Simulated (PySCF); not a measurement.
C$_{2}$H$_{7}$BeN (SMILES [BeH][N](C)C), singlet, at a GFN2-xTB geometry (such geometries of metal compounds can be far from the true shape). Base run: PBE/6-31G* in PySCF.

Input for PySCF:
```python
from pyscf import gto, scf, dft, solvent

mol = gto.M(
    atom='''
Be   -1.73800025    0.15756631   -0.16068592
H    -2.99647081    0.27165868   -0.27703717
N    -0.23775747    0.02155498   -0.02198174
C     0.63470022    1.05818210    0.46906382
C     0.51036640   -1.16199332   -0.36319727
H     1.17446813    0.72909135    1.36792799
H     1.38254982    1.33748339   -0.28613065
H     0.05065038    1.94119663    0.72037833
H     1.25448588   -0.94929921   -1.14336030
H     1.04640419   -1.55769125    0.51069835
H    -0.16618405   -1.93072240   -0.73105994
''',
    basis='6-31g*',
    verbose=4,
)

mf = dft.RKS(mol)
mf.xc = 'pbe'
mf.kernel()
```

Variants of this job, named by their change:

```
change                                                            ΔE vs base (kcal/mol)  dipole (D)  HOMO-LUMO gap (eV)
----------------------------------------------------------------  ---------------------  ----------  ------------------
base                                                                              0.000        1.45                4.40
model = IEF-PCM; solvent = dimethylsulfoxide; lebedev_order = 11                  -2.65        1.70                4.50
model = IEF-PCM; solvent = dimethylsulfoxide; vdw_scale = 1.0                     -6.54        1.61                4.76
model = SS(V)PE; solvent = dimethylsulfoxide                                      -2.85        1.71                4.52
model = IEF-PCM; solvent = dimethylsulfoxide; r_probe = 0.5                       -0.99        1.66                4.38
model = IEF-PCM; solvent = dimethylsulfoxide                                      -2.88        1.71                4.52
model = C-PCM; solvent = dimethylsulfoxide                                        -2.93        1.71                4.53
model = IEF-PCM; solvent = dichloromethane                                        -2.44        1.68                4.49
model = IEF-PCM; solvent = 2-propanol                                             -2.72        1.70                4.51
model = COSMO; solvent = dimethylsulfoxide                                        -2.89        1.71                4.53
model = IEF-PCM; solvent = dimethylsulfoxide; lebedev_order = 41                  -2.90        1.71                4.52
model = IEF-PCM; solvent = tetrahydrofuran                                        -2.33        1.67                4.49
```

The base is the gas phase, so ΔE is the electrostatic part of solvation at a fixed geometry, without cavity and dispersion terms.
